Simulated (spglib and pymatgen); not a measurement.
```cif
data_Bi4Pd12
_chemical_formula_sum 'Bi4 Pd12'
_space_group_name_H-M_alt 'Pmma'
_space_group_IT_number 51
_space_group_name_Hall '-P 2a 2a'
_cell_length_a 9.46706
_cell_length_b 5.80359
_cell_length_c 5.04773
_cell_angle_alpha 90.000
_cell_angle_beta 90.000
_cell_angle_gamma 90.000
loop_
_atom_site_label
_atom_site_type_symbol
_atom_site_symmetry_multiplicity
_atom_site_Wyckoff_symbol
_atom_site_fract_x
_atom_site_fract_y
_atom_site_fract_z
_atom_site_occupancy
Bi1 Bi 2 f 0.25000 0.50000 0.15107 1
Bi2 Bi 2 c 0.00000 0.00000 0.50000 1
Pd1 Pd 4 k 0.25000 0.25052 0.66281 1
Pd2 Pd 2 d 0.50000 0.50000 0.50000 1
Pd3 Pd 2 e 0.25000 0.00000 0.14953 1
Pd4 Pd 4 g 0.00000 0.25074 0.00000 1
```

Q: How many optical modes are there at Γ, of which symmetry, and which show in IR and Raman spectra?

A: Point group mmm, 16 atoms in the primitive cell, 48 modes. Γ = 5Ag + 3B1g + 4B2g + 6B3g + 4Au + 10B1u + 7B2u + 9B3u. Acoustic: B1u + B2u + B3u. IR active: 9B1u + 6B2u + 8B3u. Raman active: 5Ag + 3B1g + 4B2g + 6B3g. Silent: 4Au. (Labels as in phonopy's character tables, standard setting.)

The structure is the DFT-relaxed one (GGA, GGA+U or r2SCAN) of Materials Project entry mp-30463. Worked out with spglib and pymatgen to 0.01 Å.
